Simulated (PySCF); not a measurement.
C3H8B3O3 (SMILES [CH2]B1OB(C)OB(C)O1), doublet, at a GFN2-xTB geometry. Base run: PBE0/STO-3G in PySCF.

The PySCF input:
```python
from pyscf import gto, scf, dft

mol = gto.Mole()
mol.atom = '''
    C    -0.261007    2.933946    0.245819
    B    -0.126113    1.421067    0.118059
    O    -1.236418    0.632790   -0.084690
    B    -1.123696   -0.721225   -0.201646
    C    -2.413224   -1.617526   -0.440657
    O     0.116179   -1.293138   -0.113009
    B     1.237657   -0.534909    0.090282
    C     2.664624   -1.222527    0.208577
    O     1.108716    0.817483    0.203301
    H    -1.211081    3.434107    0.183200
    H     0.587137    3.575838    0.405034
    H    -2.880369   -1.370894   -1.390886
    H    -2.175211   -2.676126   -0.446199
    H    -3.159246   -1.437553    0.328858
    H     3.445096   -0.599204   -0.217203
    H     2.918142   -1.378994    1.254849
    H     2.686115   -2.192274   -0.278377
'''
mol.basis = 'sto-3g'
mol.charge = 0
mol.spin = 1
mol.verbose = 5
mol.build()

mf = dft.UKS(mol)
mf.xc = 'pbe0'
mf.kernel()
mf.analyze()
```

The base run was repeated with changes; each row names its change, and settings that it needs were set with it.

| change | ΔE vs base (mEh) | grid points | electrons on the grid |
|---|---|---|---|
| base | 0.000 | 205208 | 65.00001 |
| small_rho_cutoff = 0 | 0.000 | 205208 | 65.00001 |
| grids.atom_grid = (30, 110) | 0.581 | 41808 | 64.99956 |
| grids.radi_method = mura_knowles | 0.000 | 193864 | 65.00001 |
| grids.level = 4 | -0.003 | 380584 | 65.00000 |
| grids.radi_method = delley | 0.000 | 217048 | 65.00001 |
| grids.radi_method = gauss_chebyshev | 0.001 | 199696 | 65.00001 |
| grids.prune = dft.gen_grid.sg1_prune | -0.015 | 91776 | 64.99989 |
| grids.atom_grid = (150, 974) | -0.003 | 1366032 | 65.00000 |
| grids.prune = dft.gen_grid.treutler_prune | -0.020 | 177632 | 65.00006 |
| grids.level = 0 | -46.687 | 14736 | 65.00264 |

Open shells are given as the SCF converged; they aren't shown to be the lowest states, and a large step between rows can be another state.
